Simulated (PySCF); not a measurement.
Method: PBE-D3(BJ)/def2-TZVP // r2SCAN-D4/def2-TZVP (PySCF). Isolated molecules, 0 K electronic values unless said otherwise. 

Reference species (SMILES): `[SiH3]` (neutral, multiplicity 2).

* **dipole moment**: 0.01 D

Changed species: `[SiH3][Ga][SiH3]` (radical fragment; the reference has radical fragment).

Question: What does the change do to the dipole moment?

Answer: the dipole moment goes up by 0.18 D, to 0.19 D.
